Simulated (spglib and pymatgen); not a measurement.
Space group P4/mbm (No. 127); a = 7.385 Å, b = 7.385 Å, c = 4.152 Å, α = 90.00°, β = 90.00°, γ = 90.00°

```
atom  site  symmetry       x       y       z
----  ----  --------  ------  ------  ------
Dy      4h      m.2m  0.1792  0.3208  0.5000
In      2a     4/m..  0.0000  0.0000  0.0000
Ge      4g      m.2m  0.3802  0.1198  0.0000
```

Question: Do the factor-group analysis of the Γ-point phonons.

Answer: Point group 4/mmm, 10 atoms in the primitive cell, 30 modes. Γ = 2A1g + 2A2g + 2B1g + 2B2g + 2Eg + A1u + 3A2u + 2B1u + 6Eu. Acoustic: A2u + Eu. IR active: 2A2u + 5Eu. Raman active: 2A1g + 2B1g + 2B2g + 2Eg. Silent: 2A2g + A1u + 2B1u. (Labels as in phonopy's character tables, standard setting.)

Structure: Materials Project mp-569877, relaxed with DFT. By spglib and pymatgen, symprec 0.01 Å.
